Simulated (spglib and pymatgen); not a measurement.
Simulated powder pattern, Co Kα, λ = 1.79026 Å (kinematic, ideal powder, no thermal factors, no anomalous dispersion; the 14 strongest lines at most, above 1 %, up to 2θ = 90°):

| 2θ (°) | I/Imax (%) |
|---|---|
| 18.04 | 57 |
| 26.29 | 39 |
| 29.13 | 39 |
| 32.07 | 10 |
| 37.26 | 18 |
| 37.44 | 29 |
| 43.44 | 100 |
| 44.11 | 15 |
| 46.33 | 43 |
| 48.20 | 24 |
| 50.11 | 24 |
| 57.52 | 12 |
| 58.73 | 15 |
| 71.70 | 22 |

### Question
To which candidate does the pattern belong?
A. SmAl3Pd2, P6/mmm (No. 191), a = b = 5.4254 Å, c = 4.1929 Å, α = β = 90.00°, γ = 120.00°
B. Ca2CdPd2, Immm (No. 71), a = 4.4757 Å, b = 5.9046 Å, c = 8.6150 Å, α = β = γ = 90.00°
C. CaAlPd, Pbcm (No. 57), a = 5.7104 Å, b = 7.8709 Å, c = 5.5780 Å, α = β = γ = 90.00°
D. CaPdF4, I4/mcm (No. 140), a = b = 5.5438 Å, c = 10.5099 Å, α = β = γ = 90.00°

### Answer
C, CaAlPd, Pbcm (No. 57), a = 5.7104 Å, b = 7.8709 Å, c = 5.5780 Å, α = β = γ = 90.00°

Other candidates: Ca2CdPd2, DFT-relaxed, Materials Project mp-1068286; CaPdF4, DFT-relaxed, Materials Project mp-8161; SmAl3Pd2, DFT-relaxed, Materials Project mp-11539.

Structure: Materials Project mp-571039, relaxed with DFT. Analysis: spglib and pymatgen, 0.01 Å.
